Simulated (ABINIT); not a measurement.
ABINIT run on Li₃Au (P1, 4 atoms in the cell): self-consistent single point

Level of theory: PBEsol, norm-conserving pseudopotentials (PseudoDojo nc-sr-04 PBEsol standard) (plane waves; ABINIT).

Input as run:

```
# Li3Au, PseudoDojo nc-sr-04 PBEsol standard
pp_dirpath "./"
pseudos "Li.upf, Au.upf"
acell 4.7600304988 4.7600304988 4.7600304988 Angstrom
rprim
        -0.4256380291    0.4256380291    0.7985390012
         0.4256380291   -0.4256380291    0.7985390012
         0.4256380291    0.4256380291   -0.7985390012
natom 4
ntypat 2
znucl 3 79
typat 1 1 1 2
xcart
        -0.0136683862    3.7474886349    3.6812635403
         3.8428265860    0.0777030528    3.4690567243
         3.6993200167    3.8897891701    0.0491387749
        -3.6997986016    3.7710579866    7.1665035215
ecut 38
occopt 7
tsmear 0.1 eV
nband 19
kptopt 1
ngkpt 7 7 8
nshiftk 1
shiftk 0 0 0
nstep 100
tolvrs 1.0e-12
prtwf 0
prtden 0
```

Log, with long lists cut:

```
 Symmetries : space group P1 (#  1); Bravais aP (primitive triclinic)

 -outvars: echo values of preprocessed input variables --------
            acell      8.9951540269E+00  8.9951540269E+00  8.9951540269E+00 Bohr
             ecut      3.80000000E+01 Hartree
              ixc     -116133
         kptrlatt        7    0    0      0    7    0      0    0    8
          kptrlen      5.80041485E+01
            natom           4
            nband          19
            ngfft          50      50      50
             nkpt         197
            nstep         100
             nsym           1
           ntypat           2
           occopt           7
            rprim     -4.2563802910E-01  4.2563802910E-01  7.9853900120E-01
                       4.2563802910E-01 -4.2563802910E-01  7.9853900120E-01
                       4.2563802910E-01  4.2563802910E-01 -7.9853900120E-01
          spgroup           1
           tolvrs      1.00000000E-12
           tsmear      3.67493254E-03 Hartree
            typat      1  1  1  2
             xred      7.4564599674E-01  2.5446399888E-01  4.8761199788E-01
                       2.5162499889E-01  7.4332499675E-01  5.1199499778E-01
                       5.1140099777E-01  4.8652699788E-01  9.9108699569E-01
                       9.9132799565E-01  1.5683999900E-02  9.3059999607E-03
            znucl        3.00000   79.00000

== DATASET  1 ==================================================================

 Real(R)+Recip(G) space primitive vectors, cartesian coordinates (Bohr,Bohr^-1):
 R(1)= -3.8286796  3.8286796  7.1829813  G(1)=  0.0000000  0.1305933  0.0696090
 R(2)=  3.8286796 -3.8286796  7.1829813  G(2)=  0.1305933  0.0000000  0.0696090
 R(3)=  3.8286796  3.8286796 -7.1829813  G(3)=  0.1305933  0.1305933  0.0000000
 Unit cell volume ucvol=  4.2117519E+02 bohr^3
 Angles (23,13,12)=  1.29617889E+02  1.29617889E+02  7.40183743E+01 degrees

 getcut: wavevector=  0.0000  0.0000  0.0000  ngfft=  50  50  50
         ecut(hartree)=     38.000   => boxcut(ratio)=   2.00313

12 -116133 1 -1 1944                          pspcod,pspxc,lmax,lloc,mmax
     nproj     2     2     0     0

12 -116133 3 -1 1340                          pspcod,pspxc,lmax,lloc,mmax
     nproj     2     2     2     1

   1.12127248E+03                                ecore*ucvol(ha*bohr**3)

_setup2: Arith. and geom. avg. npw (full set) are    4712.492    4712.482

--- !BeginCycle
solver: {iscf: 7, nstep: 100, nline: 4, wfoptalg: 0, }
tolerances: {tolvrs: 1.00E-12, }
...

     iter   Etot(hartree)      deltaE(h)  residm     vres2
 ETOT  1  -168.69278212677    -1.687E+02 1.076E-01 9.176E+02
 ETOT  2  -168.82357571077    -1.308E-01 5.499E-02 9.004E+02
 ETOT  3  -168.93706726879    -1.135E-01 3.895E-03 4.650E+00
 ETOT  4  -168.93737655098    -3.093E-04 1.663E-03 1.137E+00
 ETOT  5  -168.93747688738    -1.003E-04 5.906E-04 6.922E-03
 ETOT  6  -168.93747729634    -4.090E-07 5.067E-04 1.487E-03
 ETOT  7  -168.93747741268    -1.163E-07 1.924E-04 8.007E-05
 ETOT  8  -168.93747741847    -5.790E-09 1.218E-04 2.485E-06
 ETOT  9  -168.93747741867    -2.061E-10 5.646E-05 5.974E-09
 ETOT 10  -168.93747741867     1.108E-12 5.800E-05 1.064E-10
 ETOT 11  -168.93747741867    -1.023E-12 2.357E-05 4.363E-12
 ETOT 12  -168.93747741867     2.274E-13 2.897E-05 6.643E-13

 At SCF step   12       vres2   =  6.64E-13 < tolvrs=  1.00E-12 =>converged.

 Cartesian components of stress tensor (hartree/bohr^3)
  sigma(1 1)=  3.35828107E-05  sigma(3 2)=  8.87504266E-06
  sigma(2 2)=  2.79649161E-05  sigma(3 1)=  4.31376226E-06
  sigma(3 3)=  5.32048714E-05  sigma(2 1)=  1.82782955E-06

 ----iterations are completed or convergence reached----

 reduced coordinates (array xred) for    4 atoms
       0.745645996737      0.254463998877      0.487611997882
       0.251624998888      0.743324996748      0.511994997777
       0.511400997767      0.486526997885      0.991086995687
       0.991327995653      0.015683999900      0.009305999961
 cartesian forces (eV/Angstrom) at end:
    1      0.06070534959582     0.15389205620187    -0.09074714156712
    2      0.00722623345045    -0.15858658115787     0.16265905242363
    3      0.14789636232940    -0.08001165670812    -0.07791625877037
    4     -0.21582794537566     0.08470618166412     0.00600434791386
 frms,max,avg= 1.2090005E-01 2.1582795E-01  -3.180E-07  1.968E-07  1.763E-07 e/A
 length scales=  8.995154026915  8.995154026915  8.995154026915 bohr
              =  4.760030498800  4.760030498800  4.760030498800 angstroms
 Fermi (or HOMO) energy (hartree) =   0.15789   Average Vxc (hartree)=  -0.34530
 Eigenvalues (hartree) for nkpt= 197  k points:
 kpt#   1, nband= 19, wtk=  0.00255, kpt=  0.0000  0.0000  0.0000 (reduced coord)
  -3.73041   -1.94027   -1.93990   -1.93926   -1.51551   -1.50674   -1.50580   -0.06121
  -0.00831   -0.00036    0.00156    0.00275    0.01291    0.24707    0.30755    0.30941
   0.34036    0.35774    0.35934
      occupation numbers for kpt#   1
   2.00000    2.00000    2.00000    2.00000    2.00000    2.00000    2.00000    2.00000
   2.00000    2.00000    2.00000    2.00000    2.00000    0.00000    0.00000    0.00000
   0.00000    0.00000    0.00000
 prteigrs : prtvol=0 or 1, do not print more k-points.

--- !EnergyTerms
comment             : Components of total free energy in Hartree
kinetic             :  5.80070330809310E+01
hartree             :  4.92537850164715E+01
xc                  : -3.00179257771990E+01
Ewald energy        : -8.94231280075842E+01
psp_core            :  2.66224719634688E+00
local_psp           : -1.48255505797372E+02
non_local_psp       : -1.11637484631328E+01
internal            : -1.68937242751539E+02
'-kT*entropy'       : -2.34667133237403E-04
total_energy        : -1.68937477418672E+02
total_energy_eV     : -4.59702254637956E+03
band_energy         : -2.78714937052594E+01
...

-Cartesian components of stress tensor (GPa)         [Pressure= -1.1254E+00 GPa]
- sigma(1 1)=  9.88040235E-01  sigma(3 2)=  2.61112726E-01
- sigma(2 2)=  8.22756098E-01  sigma(3 1)=  1.26915246E-01
- sigma(3 3)=  1.56534110E+00  sigma(2 1)=  5.37765929E-02

 Calculation completed.
```

The run converged in 12 iterations.

The starting cell comes from a database of computed structures (which also holds hypothetical and non-ambient phases and stackings), without a prior relaxation at this level. Its atoms were displaced at random from the sites of space group no. 139.

Cost on one core of a shared machine: roughly 10 min.
